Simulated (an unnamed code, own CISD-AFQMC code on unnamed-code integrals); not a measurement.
CHNO, SMILES `N#CO` (charge 0, multiplicity 1).

Cartesian coordinates (Å):
```xyz
4

N      1.5875     0.1308    -0.3177
C      0.4742    -0.0940    -0.1206
O     -0.7561    -0.4144     0.0997
H     -1.3056     0.3776     0.1664
```
Charge 0, spin multiplicity 1.

Frozen-core correlation energies in cc-pVTZ at a geometry from PBE0-D3(BJ)/def2-TZVP, on an HF energy of -167.79092 Ha (<S^2> = 0.00). Wave-function levels are from the unnamed code, the walk from an own CISD-AFQMC code on the unnamed code integrals (time step 0.005/Ha, trial state from CCSD amplitudes, largest double 0.08).

```csv
level,correlation energy (mHa)
MP2,-575.6
CCSD,-576.5
CCSD(T),-603.4
```

Problem. What correlation energy does phaseless AFQMC give, and where does it lie among these levels?

Solution. -604.3 ± 0.4 mHa (one standard error). AFQMC minus each level: MP2 -28.7 mHa, CCSD -27.8 mHa, CCSD(T) -0.9 mHa.
